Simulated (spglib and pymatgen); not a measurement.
NiAgSe$_{2}$: trigonal, a = 3.6413 Å, b = 3.6413 Å, c = 20.7610 Å, α = 90.00°, β = 90.00°, γ = 120.00°.

Question: Give the spacings of the planes (-1 3 -2) and (130) and the angle between them.

Answer: d(-1 3 -2) = 1.184 Å, d(130) = 0.875 Å, angle between normals 33.6°; both lie in the zone [3 -1 -3].

Question: Give the spacings of the planes (1 -1 0) and (2 -1 1) and the angle between them.

Answer: d(1 -1 0) = 3.153 Å, d(2 -1 1) = 1.814 Å, angle between normals 30.4°; both lie in the zone [-1 -1 1].

Question: Compute d for (-1 2 2) and (2 1 -1) and their interplanar angle.

Answer: d(-1 2 2) = 1.793 Å, d(2 1 -1) = 1.190 Å, angle between normals 71.8°; both lie in the zone [-4 3 -5].

The structure is the DFT-relaxed one (GGA, GGA+U or r2SCAN) of Materials Project entry mp-1018020. (spglib and pymatgen; tolerance 0.01 Å.)
